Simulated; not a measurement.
The lowest singlet and triplet of AlF (SMILES [F][Al]); geometries from B3LYP-D3(BJ)/def2-TZVP, each state relaxed from the structure named, with no frequency check.
Singlet (charge 0, multiplicity 1):
```xyz
2

F      0.00000     0.00000    -0.98777
Al     0.00000     0.00000     0.68384
```

A positive gap puts the triplet lower; no zero-point energy. R- takes a restricted singlet. U- takes an unrestricted singlet (broken symmetry where lower, unprojected). The triplet is unrestricted in single-reference levels.

Cores are frozen in the correlated methods.

Run with an electronic-structure code. Values without a source in brackets are computed.

### Question
Give the gap E(singlet) − E(triplet), vertical, at the singlet's geometry at the level U-MP2/cc-pV(T+d)Z.

### Answer
-296 kJ/mol

### Question
What gap E(singlet) − E(triplet), vertical, at the singlet's geometry does U-PBE0/def2-TZVPP give?

### Answer
-303 kJ/mol

### Question
Estimate the gap E(singlet) − E(triplet), vertical, at the singlet's geometry that R-CCSDT(Q)/cc-pV(T+d)Z returns for this input.

### Answer
-318 kJ/mol
